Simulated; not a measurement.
KMnF3, space group Pm-3m: J_ij.

Computed with an electronic-structure code: PBEsol with U = 3 eV on Mn d; plane-wave spin-polarised DFT, collinear, PAW, exchange couplings from one run's states; PAW set soft_1. Settings: cutoff 420 eV, 3×6×6 k-mesh, Fermi-Dirac occupations, smearing width 0.05 eV, search for lower states off, 3×6×6 mesh for the sums, bands up to c90, PAW set soft 1, starting moments 0 0 4.2 -4.2 0 0 0 0 0 0 μB. Functional: PBEsol with U = 3 eV on Mn d. The state is antiferromagnetic and need not be the lowest. Couplings at constrained moments. The cell is a database entry; whether it is the phase that this substance takes at low temperature was not checked, so the results belong to this structure alone. The program's own search for lower states was off in the run that this rests on.

J_ij by shell of neighbours. Convention: E = -sum over ordered pairs i != j of J_ij e_i.e_j, unit vectors, each pair twice; J > 0 favours parallel moments.

```
from  to  distance (Å)  count  J_ij (meV)
 Mn3  Mn          4.19      6       -3.21
 Mn3  Mn          5.92     12     -0.0311
 Mn3  Mn          7.26      8    -0.00157
 Mn3  Mn          8.38      6      0.0121
 Mn3  Mn          9.37     24      7.0e-5
 Mn3  Mn         10.26     24     -1.0e-5
```

**Question.** What are the main numbers here, and why do they look so?

The largest J_ij, -3.21 meV, joins Mn and Mn at 4.19 Å; values above a tenth of it reach out to 4.19 Å. Overlap falls with distance, and the strongest term is that of the nearest shell. The strongest coupling is negative, which favours opposed moments, and the two atoms that it joins are opposed in this run.

Measured cost of this study's runs, whether or not they are used above (KMnF3, cutoff 420 eV), all on 4 threads of Arm Neoverse V1, shared host:

| run | level | atoms | k-mesh | runs | wall time |
| --- | --- | --- | --- | --- | --- |
| SCF | PBEsol+U, spin-polarised | 5 | 6×6×6 | 2 | 2.8 to 2.9 s each |
| SCF | PBEsol+U, spin-polarised | 10 | 3×6×6 | 1 | 2.8 s |
| SCF | PBEsol+U, spin-polarised | 10 | 6×3×6 | 1 | 6.2 s |
| SCF | PBEsol+U, spin-polarised | 10 | 6×6×3 | 1 | 5.6 s |
| SCF, exchange couplings and bands, from a saved state | PBEsol+U, spin-polarised | 10 | 3×6×6 | 6 | 25 to 87 s each |
| SCF, exchange couplings and bands | PBEsol+U, spin-polarised | 10 | 3×6×6 | 6 | 72 to 92 s each |
| SCF, exchange couplings and bands, from a saved state | PBEsol, spin-polarised | 10 | 3×6×6 | 1 | 75 s |

Each time is that of one step. Some steps read the files of earlier runs, which need not all be listed here.

[Logs and program files are shortened in this print: banners, set-up blocks, solver, clock and traceback lines can be left out without a mark of their own.]

[Logs are printed without paths, hosts, clocks, repeated set-up lines and the standing remarks that a program may print on its own settings, such as how far it seeks lower states.]

[Hosts, paths, dates, database ids (printed as entryN), source tags and the programs' standing remarks are cut or masked in the printed files.]

[Where a cell is said to come from a database of computed structures, the database is the Materials Project.]
